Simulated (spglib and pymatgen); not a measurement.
The cell below is in an arbitrary setting: basis, origin, orientation and order of atoms are not standard.

```
CELL_PARAMETERS angstrom
      0.00000     3.34025     0.00000
      4.91263    -3.34025     4.93396
      4.91263     0.00000     0.00000
ATOMIC_POSITIONS crystal
  Li 0.02526 0.23002 0.18916
  Li 0.51102 0.71578 0.20340
  Mg 0.51201 0.21677 0.70241
  Mg 0.02427 0.72903 0.69015
```

Problem. Find the space group, the conventional cell and the occupied Wyckoff positions.

Solution. Orthorhombic, point group mmm, Pearson symbol oP4; the primitive cell holds 4 atoms. Sites, in one of the equivalent choices of origin:

Space group Pmma (No. 51); a = 4.913 Å, b = 3.340 Å, c = 4.934 Å, α = 90.00°, β = 90.00°, γ = 90.00°

```json
[
 {"atom": "Li", "site": "2e", "symmetry": "mm2", "x": "0.2500", "y": "0.0000", "z": "0.7429"},
 {"atom": "Mg", "site": "2f", "symmetry": "mm2", "x": "0.2500", "y": "0.5000", "z": "0.2439"}
]
```

The structure is the DFT-relaxed one (GGA, GGA+U or r2SCAN) of Materials Project entry mp-1185370. Analysis: spglib and pymatgen, 0.01 Å.
